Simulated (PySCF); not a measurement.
BH3OSe. Atoms are numbered in the order given.

```xyz
6

B     -0.5764    -1.1026     0.0000
H     -1.7576    -1.2711     0.0000
O      0.2264    -2.1852     0.0000
H      1.1677    -1.9942     0.0000
Se     0.0061     0.7578     0.0000
H      1.4539     0.4933     0.0000
```
Charge 0, spin multiplicity 1.

Coordinates come from a PBE0-D3(BJ)/def2-TZVP optimisation. One conformer was computed; it need not be the lowest.

Level of theory: PBE0-D3(BJ)/def2-TZVP run with PySCF.

Frequencies are harmonic and unscaled.

**Question.** List the normal modes with their intensities. (An estimate is asked for; the answer gives what the named calculation found.)

**Answer.** 
```json
[
 {"mode": "1", "ν (cm⁻¹)": "307", "IR (km/mol)": "9.8", "moving atoms (share of kinetic energy)": "O 49 %, H 21 %, B 16 %, Se 13 %"},
 {"mode": "2", "ν (cm⁻¹)": "331", "IR (km/mol)": "0.1", "moving atoms (share of kinetic energy)": "H 87 %, B 9 %"},
 {"mode": "3", "ν (cm⁻¹)": "561", "IR (km/mol)": "19.6", "moving atoms (share of kinetic energy)": "B 42 %, H 34 %, Se 15 %, O 9 %"},
 {"mode": "4", "ν (cm⁻¹)": "583", "IR (km/mol)": "102.8", "moving atoms (share of kinetic energy)": "H 67 %, B 17 %, O 15 %"},
 {"mode": "5", "ν (cm⁻¹)": "751", "IR (km/mol)": "6.0", "moving atoms (share of kinetic energy)": "H 77 %, B 22 %"},
 {"mode": "6", "ν (cm⁻¹)": "854", "IR (km/mol)": "0.3", "moving atoms (share of kinetic energy)": "H 78 %, B 22 %"},
 {"mode": "7", "ν (cm⁻¹)": "1003", "IR (km/mol)": "109.2", "moving atoms (share of kinetic energy)": "H 86 %, O 13 %"},
 {"mode": "8", "ν (cm⁻¹)": "1150", "IR (km/mol)": "155.2", "moving atoms (share of kinetic energy)": "H 78 %, B 14 %, O 9 %"},
 {"mode": "9", "ν (cm⁻¹)": "1356", "IR (km/mol)": "313.5", "moving atoms (share of kinetic energy)": "B 64 %, O 30 %"},
 {"mode": "10", "ν (cm⁻¹)": "2420", "IR (km/mol)": "17.4", "moving atoms (share of kinetic energy)": "H 99 %"},
 {"mode": "11", "ν (cm⁻¹)": "2653", "IR (km/mol)": "95.9", "moving atoms (share of kinetic energy)": "H 91 %, B 9 %"},
 {"mode": "12", "ν (cm⁻¹)": "3874", "IR (km/mol)": "56.1", "moving atoms (share of kinetic energy)": "H 94 %"}
]
```
